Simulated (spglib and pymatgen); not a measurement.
```cif
data_Co6Ge6Tm
_chemical_formula_sum 'Tm1 Co6 Ge6'
_space_group_name_H-M_alt 'P6/mmm'
_space_group_IT_number 191
_space_group_name_Hall '-P 6 2'
_cell_length_a 5.07926
_cell_length_b 5.07926
_cell_length_c 7.85341
_cell_angle_alpha 90.000
_cell_angle_beta 90.000
_cell_angle_gamma 120.000
loop_
_atom_site_label
_atom_site_type_symbol
_atom_site_symmetry_multiplicity
_atom_site_Wyckoff_symbol
_atom_site_fract_x
_atom_site_fract_y
_atom_site_fract_z
_atom_site_occupancy
Tm1 Tm 1 a 0.00000 0.00000 0.00000 1
Co1 Co 6 i 0.50000 0.50000 0.25026 1
Ge1 Ge 2 c 0.33333 0.66667 0.00000 1
Ge2 Ge 2 d 0.33333 0.66667 0.50000 1
Ge3 Ge 2 e 0.00000 0.00000 0.34387 1
```

### Question
What layers does a cut along (110) meet, and what is the surface unit cell?

### Answer
Surface mesh 7.853 Å × 8.798 Å, angle 90.0°, area 69.09 Å². The stacking repeats (up to a lateral shift) every 2.540 Å. Layers (atoms within 0.1 Å grouped), per mesh:

| layer | height (Å) | atoms | gap to next (Å) |
|---|---|---|---|
| 1 | 0.00 | Co4 | 1.27 |
| 2 | 1.27 | Co2 Ge6 Tm | 1.27 |

The structure is the DFT-relaxed one (GGA, GGA+U or r2SCAN) of Materials Project entry mp-1104464. Analysis: spglib and pymatgen, 0.01 Å.
